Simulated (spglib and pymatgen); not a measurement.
Input:

```yaml
crystal:
  lattice:
    - [-1.93477, 1.93477, 3.94706]
    - [1.93477, -1.93477, 3.94706]
    - [1.93477, 1.93477, -3.94706]
  atoms:
    - { symbol: V, position: [0.00000, 0.00000, 0.00000] }
    - { symbol: Pt, position: [0.75000, 0.25000, 0.50000] }
    - { symbol: Pt, position: [0.25000, 0.75000, 0.50000] }
    - { symbol: Pt, position: [0.50000, 0.50000, 0.00000] }
```

### Question
Determine the space group and list the independent atoms.

### Answer
Tetragonal, point group 4/mmm, Pearson symbol tI8; the primitive cell holds 4 atoms. Sites, in one of the equivalent choices of origin:

Space group I4/mmm (No. 139); a = 3.8695 Å, b = 3.8695 Å, c = 7.8941 Å, α = 90.00°, β = 90.00°, γ = 90.00°

```json
[
 {"atom": "V", "site": "2a", "symmetry": "4/mmm", "x": "0.0000", "y": "0.0000", "z": "0.0000"},
 {"atom": "Pt", "site": "4d", "symmetry": "-4m2", "x": "0.0000", "y": "0.5000", "z": "0.2500"},
 {"atom": "Pt", "site": "2b", "symmetry": "4/mmm", "x": "0.0000", "y": "0.0000", "z": "0.5000"}
]
```

The structure is the DFT-relaxed one (GGA, GGA+U or r2SCAN) of Materials Project entry mp-2705. Analysis: spglib and pymatgen, 0.01 Å.
